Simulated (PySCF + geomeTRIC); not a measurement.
Species: [Cd(N(CH3)2)(Br)] (charge 0, multiplicity 1).

### Question
Give a relaxed geometry from PySCF + geomeTRIC with TPSS-D3(BJ)/def2-SVP.

### Answer
Several could match; the one computed here: the end point of this relaxation, one of several conformers.
Cartesian coordinates (Å) in one orientation:
```xyz
11

Cd    -0.137    -0.106     0.107
N     -2.067    -0.144    -0.524
C     -2.732    -1.434    -0.648
C     -2.474     0.789    -1.566
H     -3.832    -1.293    -0.578
H     -2.538    -1.961    -1.612
H     -2.436    -2.111     0.174
H     -2.259     0.443    -2.604
H     -3.572     0.955    -1.506
H     -1.987     1.771    -1.428
Br     2.072     0.050     1.106
```
